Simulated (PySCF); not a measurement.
Vertical excitations of a molecule C3H6O2Si from TDDFT-LC-ωPBE/def2-SVPD (PySCF), as energy in eV (oscillator strength): 5.74 (0.001), 6.47 (0.001), 7.20 (0.013), 7.64 (0.526), 7.81 (0.594), 8.16 (0.022), 8.36 (0.089), 8.58 (0.035), 8.83 (0.050), 9.01 (0.012). Lowest triplet (TDA): 4.40 eV. Geometry optimised at PBE0-D3(BJ)/def2-SVP. The values are those of a single conformer.

**Question.** Which molecule gave these data?
A. CC1=C[Si@H](O)O1
B. C=C1O[SiH](C)O1
C. C[SiH]1OC=CO1
D. C=C=C[SiH](O)O

**Answer.** D, C=C=C[SiH](O)O
